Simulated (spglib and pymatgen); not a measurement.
Simulated powder pattern, Co Kα, λ = 1.79026 Å (kinematic, ideal powder, no thermal factors, no anomalous dispersion; the 14 strongest lines at most, above 1 %, up to 2θ = 90°):

```tsv
2θ (°)	I/Imax (%)
21.02	19
25.68	92
31.64	100
39.81	17
41.10	11
46.60	50
52.78	19
58.55	8.4
60.83	62
65.89	7.5
68.99	19
74.02	8.5
74.88	25
81.10	7.5
```

Question: To which candidate does the pattern belong?
(A) LiCaCoF6, P-31c (No. 163), a = b = 5.1006 Å, c = 9.8147 Å, α = β = 90.00°, γ = 120.00°
(B) LiCaFeF6, P-31c (No. 163), a = b = 5.2260 Å, c = 9.9281 Å, α = β = 90.00°, γ = 120.00°
(C) LiCaVF6, P-31c (No. 163), a = b = 5.2090 Å, c = 9.8965 Å, α = β = 90.00°, γ = 120.00°
(D) LiCdCoF6, P-31c (No. 163), a = b = 5.1003 Å, c = 9.6371 Å, α = β = 90.00°, γ = 120.00°

Answer: A, LiCaCoF6, P-31c (No. 163), a = b = 5.1006 Å, c = 9.8147 Å, α = β = 90.00°, γ = 120.00°

Other candidates: LiCdCoF6, DFT-relaxed, Materials Project mp-558057; LiCaVF6, DFT-relaxed, Materials Project mp-1211094; LiCaFeF6, DFT-relaxed, Materials Project mp-1211093.

Structure: Materials Project mp-555143, relaxed with DFT. Analysis: spglib and pymatgen, 0.01 Å.
